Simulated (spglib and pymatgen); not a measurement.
# TlHg5Br11 in C2/m

Space group C2/m (No. 12); a = 12.9342 Å, b = 15.7493 Å, c = 6.9601 Å, α = 90.00°, β = 118.60°, γ = 90.00°

```
atom  site  symmetry       x       y       z
----  ----  --------  ------  ------  ------
Tl      2a       2/m  0.0000  0.0000  0.0000
Hg      8j         1  0.3178  0.3333  0.3152
Hg      2b       2/m  0.0000  0.5000  0.0000
Br      4i         m  0.3516  0.0000  0.6089
Br      8j         1  0.0781  0.2180  0.3016
Br      2c       2/m  0.5000  0.5000  0.5000
Br      8j         1  0.2935  0.1245  0.0732
```

Problem. How many optical modes are there at Γ, of which symmetry, and which show in IR and Raman spectra?

Solution. Point group 2/m, 17 atoms in the primitive cell, 51 modes. Γ = 11Ag + 10Bg + 13Au + 17Bu. Acoustic: Au + 2Bu. IR active: 12Au + 15Bu. Raman active: 11Ag + 10Bg. Silent: none. (Labels as in phonopy's character tables, standard setting.)

Problem. Which tensor components does the point group allow?

Solution. 
```
Quantity                                                                                                    Result
------------------------  ----------------------------------------------------------------------------------------
Point group                                                                                                    2/m
Centre of inversion                                                                                            yes
Chiral (Sohncke) group                                                                                          no
Spontaneous polarisation                                                                                 forbidden
Dielectric tensor                                                       4 independent; non-zero ε11, ε22, ε33, ε13
Piezoelectric tensor                                                                                      all zero
Elastic tensor            13 independent; non-zero C11, C12, C13, C15, C22, C23, C25, C33, C35, C44, C46, C55, C66
```

(Cartesian frame: b along y, a along x; Voigt indices.)

The structure is the DFT-relaxed one (GGA, GGA+U or r2SCAN) of Materials Project entry mp-1208065. (spglib and pymatgen; tolerance 0.01 Å.)
